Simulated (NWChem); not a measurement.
```json
[
 {"": "A", "SMILES": "O1B(F)OCC1", "formula": "C2H4BFO2", "geometry optimised at": "B3LYP/6-31G* (spherical d)"},
 {"": "B", "SMILES": "OB(O)/C=C\\F", "formula": "C2H4BFO2", "geometry optimised at": "B3LYP/6-31G* (spherical d)"},
 {"": "C", "SMILES": "B1(O)OC[C@H]1F", "formula": "C2H4BFO2", "geometry optimised at": "B3LYP/6-31G* (spherical d)"},
 {"": "D", "SMILES": "COB(F)C=O", "formula": "C2H4BFO2", "geometry optimised at": "B3LYP/6-31G* (spherical d)"}
]
```

Rank by dipole moment, lowest first, as NWChem gives it at LDA (Slater exchange, VWN5)/def2-TZVP. Flexible species stand in one conformer each, which need not be the lowest.

D (1.04 D), C (1.90 D), A (3.33 D), B (3.74 D)
